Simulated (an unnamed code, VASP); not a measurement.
# BaTiO3 in two plane-wave programs, part 2 of 2

Wanted: the spread between two codes on one cell, functional and k mesh. The cell is taken from a series of VASP runs on this material, whose earlier steps may have relaxed, scaled or displaced it; both programs get it as it stands.

VASP 6.6.1 and the unnamed code.

So far: The starting structure; VASP: elastic constants, PBEsol.

## (3) the unnamed code: elastic constants, PBEsol

Level of this step: the unnamed code beside VASP: Kohn-Sham DFT, plane waves, PBEsol (unnamed code).

The unnamed code runs on its default PAW (the set named soft_2) files.

The same cell, functional, mesh and smearing now go to the unnamed code, which takes its cutoff from its data sets.

Input file input.yaml:

```yaml
crystal:
  lattice:
    - [3.9839629984, 0.0, 0.0]
    - [0.0, 3.9839629984, 0.0]
    - [0.0, 0.0, 3.9839629984]
  atoms:
    - { symbol: Ba, position: [0.5, 0.5, 0.5] }
    - { symbol: Ti, position: [0.0, 0.0, 0.0] }
    - { symbol: O, position: [0.0, 0.0, 0.5] }
    - { symbol: O, position: [0.0, 0.5, 0.0] }
    - { symbol: O, position: [0.5, 0.0, 0.0] }
hamiltonian:
  xc: pbesol
  pseudopotentials: { kind: paw }
kpoints:
  mp_grid: { grid: [6, 6, 6] }
scf:
  occupations: { method: gaussian, width: 0.03 }
elastic:
  mode: relaxed_ion
  stencil: two_point
output:
  forces: true
  stress: true
```

Started as:

```sh
$ dft run input.yaml --threads 4 --pin off --max-ram 9216MiB --backend cpu --events-out ev --progress --plain --runs-dir out
```

Numbers of over 12 decimals in the logs are rounded to 6 here.

The log of the run:

```text
Engine: dft, aarch64-unknown-linux-gnu
Pseudopotentials: kind: paw
Pseudopotential: Ba, paw, valence charge 10, recommended cutoff 420 eV (normal), Ba.paw
Pseudopotential: Ti, paw, valence charge 12, recommended cutoff 420 eV (normal), Ti.paw
Pseudopotential: O, paw, valence charge 6, recommended cutoff 420 eV (normal), O.paw
Functional definition: PBEsol
  exchange = pbesol_x
  correlation = pbesol_c
Crystal: 5 atoms, lattice volume = 63.233 Å³
Basis set: ecut = 420 eV, 1237 PW (Γ), exchange–correlation on 54×54×54 points (8 copies of the dense FFT grid, shifted against one another)
Bands: 25, of which v1, the nominal top of the filled ones, is band 20 counted from 1 (19 counted from 0)
Symmetry: 48 space group operations
Space group: Pm-3m (ITA 221), of the structure as read, at distance tolerance 4.0e-5 Å
k-points: 20 of 216
Non-local potential: Ba, projectors of the file, l = 0: 3, l = 1: 2, l = 2: 2, l = 3: 2
Non-local potential: Ti, projectors of the file, l = 0: 3, l = 1: 2, l = 2: 3, l = 3: 1
Non-local potential: O, projectors of the file, l = 0: 2, l = 1: 2, l = 2: 1
PAW form: soft (Blöchl's): semilocal exchange-correlation on the pseudo side does not see the compensation charge
PAW frozen core: Ba, regenerated for the run's functional, and the local potential with it (the file was generated under x = pbe(κ = 0.804, μ = 0.219515), c = pbe(β = 0.066725))
PAW frozen core: Ti, regenerated for the run's functional, and the local potential with it (the file was generated under x = pbe(κ = 0.804, μ = 0.219515), c = pbe(β = 0.066725))
PAW frozen core: O, regenerated for the run's functional, and the local potential with it (the file was generated under x = pbe(κ = 0.804, μ = 0.219515), c = pbe(β = 0.066725))
PAW one-centre angular grid: Ba, 194 points (default); XC on 64 Gauss nodes
PAW one-centre angular grid: Ti, 590 points (default); XC on 64 Gauss nodes
PAW one-centre angular grid: O, 110 points (default); XC on 64 Gauss nodes
Initial density: superposition of atomic densities (neutral atoms: chi_scale 0, normalization atom), corrected by the library's trained network
Initial wavefunctions: pseudopotential atomic-orbital guess
Functional: x = pbesol(κ = 0.804, μ = 0.123457), c = pbesol(β = 0.046)
SCF iter   1: F=—  HF=-10027.491989 eV  |F-HF|=—  |Δ(HF+E_count)|=         —  Δρ=1.70e-2  dr2=1.57e-1  ethr=1.77e-3  ⟨swp⟩=6.2  Hψ=2512  notcnv=0
preconditioner: auto → Resta (q_TF=auto, 2.528 Å⁻¹)  ε∞=5.9  [insulator: Δε(μ)=1.603 eV  Ē_g=11.875 eV  σ=0.030 eV  W_gap=1.00  n_scr=18 (ndim 8)  ℏωp=26.4 eV  f_vac=0.000  D(μ)=0.00/eV (n_scr^D=0)  ε∞_Penn≈5.9]
SCF iter   2: F=—  HF=-10027.460014 eV  |F-HF|=—  |Δ(HF+E_count)|=   3.20e-2  Δρ=4.40e-3  dr2=1.45e-2  ethr=3.91e-4  ⟨swp⟩=2.4  Hψ=920  notcnv=0  defer=19
SCF iter   3: F=—  HF=-10027.458305 eV  |F-HF|=—  |Δ(HF+E_count)|=   1.71e-3  Δρ=1.47e-3  dr2=1.64e-3  ethr=3.64e-5  ⟨swp⟩=2.0  Hψ=744  notcnv=0  defer=20
SCF iter   4: F=—  HF=-10027.458093 eV  |F-HF|=—  |Δ(HF+E_count)|=   2.13e-4  Δρ=1.62e-4  dr2=1.52e-5  ethr=4.11e-6  ⟨swp⟩=2.0  Hψ=851  notcnv=0  defer=20
SCF iter   5: F=—  HF=-10027.458361 eV  |F-HF|=—  |Δ(HF+E_count)|=   2.68e-4  Δρ=3.37e-5  dr2=5.76e-7  ethr=3.79e-8  ⟨swp⟩=2.0  Hψ=867  notcnv=0  defer=20
SCF iter   6: F=—  HF=-10027.458361 eV  |F-HF|=—  |Δ(HF+E_count)|=   3.80e-7  Δρ=6.07e-6  dr2=1.90e-8  ethr=1.44e-9  ⟨swp⟩=2.0  Hψ=856  notcnv=0  defer=20
SCF iter   7: F=—  HF=-10027.458361 eV  |F-HF|=—  |Δ(HF+E_count)|=   1.02e-8  Δρ=1.28e-6  dr2=8.15e-10  ethr=4.74e-11  ⟨swp⟩=2.0  Hψ=877  notcnv=0  defer=20
SCF iter   8: F=—  HF=-10027.458361 eV  |F-HF|=—  |Δ(HF+E_count)|=  6.24e-10  Δρ=2.02e-7  dr2=4.52e-11  ethr=2.04e-12  ⟨swp⟩=2.0  Hψ=840  notcnv=0  defer=20
SCF iter   9: F=—  HF=-10027.458361 eV  |F-HF|=—  |Δ(HF+E_count)|=  1.82e-12  Δρ=5.51e-8  dr2=2.12e-12  ethr=1.13e-13 (applied; sched 1.00e-12)  ⟨swp⟩=2.0  Hψ=857  notcnv=0  defer=20
SCF iter  10: F=-10027.458361 eV  HF=-10027.458361 eV  |F-HF|=7.28e-12  |Δ(HF+E_count)|=  5.46e-12  Δρ=6.67e-9  dr2=1.38e-14  ethr=1.00e-12  ⟨swp⟩=9.7  Hψ=2437  notcnv=0
SCF 1 converged in 10 iterations: F = -10027.458361 eV  dr2 = 1.38e-14
  greatest PAW one-centre occupation: 0.999 electrons in one spin orbital (limit 2), on the Ti atom at site 1 (counted from 0), in its partial waves of l = 0
Crystal: 5 atoms, lattice volume = 63.107 Å³
Symmetry: 16 space group operations
k-points: 40 of 216
Initial density: handed on by an earlier stage of this run
Initial wavefunctions: those handed on with the density
[...]
preconditioner: auto → Resta (q_TF=auto, 2.529 Å⁻¹)  ε∞=5.9  [insulator: Δε(μ)=1.796 eV  Ē_g=11.948 eV  σ=0.030 eV  W_gap=1.00  n_scr=18 (ndim 8)  ℏωp=26.4 eV  f_vac=0.000  D(μ)=0.00/eV (n_scr^D=0)  ε∞_Penn≈5.9]
[...]
SCF 2 converged in 9 iterations: F = -10027.459547 eV  dr2 = 8.44e-15
Crystal: 5 atoms, lattice volume = 63.360 Å³
[...]
preconditioner: auto → Resta (q_TF=auto, 2.527 Å⁻¹)  ε∞=5.9  [insulator: Δε(μ)=1.785 eV  Ē_g=11.919 eV  σ=0.030 eV  W_gap=1.00  n_scr=18 (ndim 8)  ℏωp=26.4 eV  f_vac=0.000  D(μ)=0.00/eV (n_scr^D=0)  ε∞_Penn≈5.9]
[...]
SCF 3 converged in 7 iterations: F = -10027.456406 eV  dr2 = 7.71e-14
Symmetry: 8 space group operations
k-points: 52 of 216
[...]
preconditioner: auto → Resta (q_TF=auto, 2.528 Å⁻¹)  ε∞=5.9  [insulator: Δε(μ)=1.787 eV  Ē_g=11.932 eV  σ=0.030 eV  W_gap=1.00  n_scr=18 (ndim 8)  ℏωp=26.4 eV  f_vac=0.000  D(μ)=0.00/eV (n_scr^D=0)  ε∞_Penn≈5.9]
[...]
SCF iter   7: F=—  HF=-10027.458126 eV  |F-HF|=—  |Δ(HF+E_count)|=  3.64e-12  Δρ=3.41e-8  dr2=5.56e-13  ethr=5.29e-14 (applied; sched 1.00e-12)  ⟨swp⟩=2.4  Hψ=2151  notcnv=0  defer=52
SCF iter   8: F=-10027.458126 eV  HF=-10027.458126 eV  |F-HF|=3.64e-12  |Δ(HF+E_count)|=  5.46e-12  Δρ=7.48e-9  dr2=3.28e-14  ethr=1.00e-12  ⟨swp⟩=5.0  Hψ=4711  notcnv=0
SCF 4 converged in 8 iterations: F = -10027.458126 eV  dr2 = 3.28e-14
iter 1 solved again at ethr=2.70e-10 eV; its pass at ethr=3.10e-3 eV (dr2=1.08e-7 eV) is discarded
SCF iter   1: F=—  HF=-10027.457862 eV  |F-HF|=—  |Δ(HF+E_count)|=         —  Δρ=1.83e-5  dr2=9.69e-8  ethr=2.70e-10  ⟨swp⟩=2.4  Hψ=6261  notcnv=0  defer=50
preconditioner: auto → Resta (q_TF=auto, 2.528 Å⁻¹)  ε∞=5.9  [insulator: Δε(μ)=1.788 eV  Ē_g=11.932 eV  σ=0.030 eV  W_gap=1.00  n_scr=18 (ndim 8)  ℏωp=26.4 eV  f_vac=0.000  D(μ)=0.00/eV (n_scr^D=0)  ε∞_Penn≈5.9]
SCF iter   2: F=—  HF=-10027.458126 eV  |F-HF|=—  |Δ(HF+E_count)|=   2.64e-4  Δρ=7.52e-6  dr2=1.31e-8  ethr=2.42e-10  ⟨swp⟩=2.8  Hψ=2382  notcnv=0  defer=50
SCF iter   3: F=—  HF=-10027.458126 eV  |F-HF|=—  |Δ(HF+E_count)|=   1.94e-9  Δρ=4.83e-6  dr2=4.83e-9  ethr=3.29e-11  ⟨swp⟩=1.2  Hψ=1260  notcnv=0  defer=50
SCF iter   4: F=—  HF=-10027.458126 eV  |F-HF|=—  |Δ(HF+E_count)|=   1.78e-9  Δρ=2.82e-7  dr2=2.01e-11  ethr=1.21e-11  ⟨swp⟩=2.1  Hψ=1764  notcnv=0  defer=50
SCF iter   5: F=—  HF=-10027.458126 eV  |F-HF|=—  |Δ(HF+E_count)|=  3.64e-12  Δρ=8.32e-8  dr2=2.75e-12  ethr=5.02e-14 (applied; sched 1.00e-12)  ⟨swp⟩=2.0  Hψ=2276  notcnv=0  defer=51
SCF iter   6: F=—  HF=-10027.458126 eV  |F-HF|=—  |Δ(HF+E_count)|=  3.64e-12  Δρ=3.07e-8  dr2=4.30e-13  ethr=6.87e-15 (applied; sched 1.00e-12)  ⟨swp⟩=2.4  Hψ=1981  notcnv=0  defer=52
SCF iter   7: F=-10027.458126 eV  HF=-10027.458126 eV  |F-HF|=0.00e0  |Δ(HF+E_count)|=  3.64e-12  Δρ=1.36e-8  dr2=6.20e-14  ethr=1.00e-12  ⟨swp⟩=4.3  Hψ=4517  notcnv=0
SCF 5 converged in 7 iterations: F = -10027.458126 eV  dr2 = 6.20e-14
SCF converged after 10 iterations
Free energy (F): -10027.458361 eV
Harris-Foulkes:  -10027.458361 eV  (|F-HF|=7.28e-12)
Internal energy: -10027.458361 eV  (E = F + TS)
E sigma→0 (E₀):  -10027.458361 eV
Fermi energy:    11.253411 eV
--- Per-component energies (eV) ---
  E_band       = -135.926593
  E_kinetic    = 967.967189
  E_local      = -2073.202645  (includes V_loc(G=0)·N_el)
  E_nonlocal   = 206.860502
  E_hartree    = 807.580763
  E_xc         = -486.395921
  E_vxc        = -543.296239  (∫ρ·V_xc dr)
  E_paw        = -6616.676422  (= ΣΔE_a)
  E_vpaw       = -309.424429  (= ΣTr[D̂ρ^β])
  E_aug_tail   = 0.007505  (compensation charges beyond the density's cutoff)
  E_ewald      = -2833.996012
  E_core_change = 0.396681  (= ΣΔE_core)
  E_smearing   = -0.000000  (= −TS)
  E_closure    = 0.000000  (closes the sum)
  Σ components = -10027.458361   (vs F -10027.458361, Δ=0.00e0)
--- Forces (eV/Å), atoms counted from 1 ---
  atom   1  Ba     0.00000000     0.00000000     0.00000000
  atom   2  Ti    -0.00000000     0.00000000     0.00000000
  atom   3  O      0.00000000     0.00000000    -0.00000000
  atom   4  O      0.00000000    -0.00000000    -0.00000000
  atom   5  O      0.00000000    -0.00000000     0.00000000
  max |Σ_I F_I| component: 1.76e-29 eV/Å
--- Stress (GPa, compression-positive) ---
       -1.873280      -0.000000       0.000000
       -0.000000      -1.873280       0.000000
       -0.000000      -0.000000      -1.873280
  P = ⅓ Tr σ = -1.8733 GPa (-18.733 kbar)
--- Band table (eV; the first three rows and the last of 20) ---
  k-point 0: bands = [... 16 lower, 9.2047, 10.2670, 10.2670, 10.2670, 12.1501, 12.1501, 12.1501, 14.4593, ... 1 higher]
  k-point 1: bands = [... 16 lower, 8.9769, 9.6234, 10.0760, 10.0760, 12.1837, 12.6901, 12.6901, 14.4614, ... 1 higher]
  k-point 2: bands = [... 16 lower, 8.5954, 8.7462, 9.7960, 9.7960, 12.2529, 13.5661, 13.5661, 14.4643, ... 1 higher]
  k-point 19: bands = [... 16 lower, 8.0159, 10.3567, 10.3567, 10.3567, 14.6683, 14.6683, 14.6683, 17.1688, ... 1 higher]
--- Elastic constants: 2 strain directions × 2 members + reference (group order 48) ---
  dense FFT box of the reference and of every strained cell: 27×27×27
  strains applied: 11, 23; error gains: componentwise 1.00 (the most a stress slope's error grows in a printed constant), spectral 1.73 (1 for all six strains in a standard setting)
  C = ∂σ_k/∂η_j (tension-positive GPa; Voigt order 11 22 33 23 13 12):
       303.991    105.846    105.846     -0.000     -0.000     -0.000
       105.846    303.991    105.846     -0.000     -0.000     -0.000
       105.846    105.846    303.991     -0.000     -0.000     -0.000
        -0.000     -0.000     -0.000    123.393      0.000      0.000
         0.000      0.000     -0.000     -0.000    123.393     -0.000
         0.000      0.000      0.000      0.000      0.000    123.393
  reference stress σ⁰ (GPa):      1.873      1.873      1.873      0.000      0.000      0.000
  C* (energy form; C + prestress term) asymmetry max|C*_kj − C*_jk| = 9.948e-14 GPa — a small one proves nothing (zero by symmetry where the batch's group is 432, −43m or m−3m); a large one is finite-difference/SCF noise where every solve meets its electron count
  moduli (Voigt/Reuss/Hill, GPa): K = 171.89/171.89/171.89   G = 113.67/112.36/113.01   E = 278.09   ν = 0.230
  mechanically stable: yes (min eigenvalue of sym C = 123.39 GPa)
  strain η (Voigt 11):  stress-route row diagonal C_11 = 303.99 GPa, energy-path curvature d²(F+E_count+ΔE)/dδ²/Ω₀ = 303.55 GPa
         δ    σ_11 (GPa)             F (eV)   n_scf  n_hpsi   n_pw
    -2.000e-3       1.2595      -10027.4595472       9   20791   1253   relax 0 steps, max|allowed force component| 1.38e-29 eV/Å
     2.000e-3       2.4755      -10027.4564060       7   17342   1261   relax 0 steps, max|allowed force component| 1.06e-29 eV/Å
  strain η (Voigt 23):  stress-route row diagonal C_44 = 123.39 GPa, energy-path curvature d²(F+E_count+ΔE)/dδ²/Ω₀ = 124.12 GPa
         δ    σ_23 (GPa)             F (eV)   n_scf  n_hpsi   n_pw
    -2.000e-3      -0.2468      -10027.4581261       8   24843   1257   relax 0 steps, max|allowed force component| 1.50e-30 eV/Å
     2.000e-3       0.2468      -10027.4581261       7   21699   1257   relax 0 steps, max|allowed force component| 5.36e-30 eV/Å
```

Wall time 6.7 s (4 threads of Arm Neoverse V1, shared host); peak memory 0.44 GiB; 24 s of CPU time.

The column dr2 measures how far the density is from self-consistency, as an energy; F and HF (Harris–Foulkes) agree once it is small.

The run ends at a pressure of -1.87 GPa.

## (4) Differences

Known differences besides the potentials themselves: the cutoff is 420 eV in the unnamed code and 800 eV in VASP; the unnamed code makes its cores anew for this functional, VASP keeps those of its PBE data sets. Total energies have different zeros and are not compared.

Both answers:

```
 quantity  unnamed  VASP  difference
C11 (GPa)   304.0  317.1     -4.14 %
C22 (GPa)   304.0  317.1     -4.14 %
C33 (GPa)   304.0  317.1     -4.14 %
C12 (GPa)   105.8  111.7     -5.24 %
C13 (GPa)   105.8  111.7     -5.24 %
C23 (GPa)   105.8  111.7     -5.24 %
C44 (GPa)   123.4  127.8     -3.45 %
C55 (GPa)   123.4  127.8     -3.45 %
C66 (GPa)   123.4  127.8     -3.45 %
```

## (5) Outcome

| Property | Result |
| --- | --- |
| difference in C12 (elastic constants, PBEsol) | -5.2 % |

In words: The difference in C12 is -5.2 % (elastic constants, PBEsol), at about the 5 % picked in this series as the mark of a large difference. How closely two codes agree says nothing of how well the functional describes the real material.

[Lines on the potential files, build, host, timing and source positions are cut from VASP's logs without a mark.]

[Logs are printed without paths, hosts, clocks, repeated set-up lines and the standing remarks that a program may print on its own settings, such as how far it seeks lower states.]

[Hosts, paths, dates, database ids (printed as entryN), source tags and the programs' standing remarks are cut or masked in the printed files.]
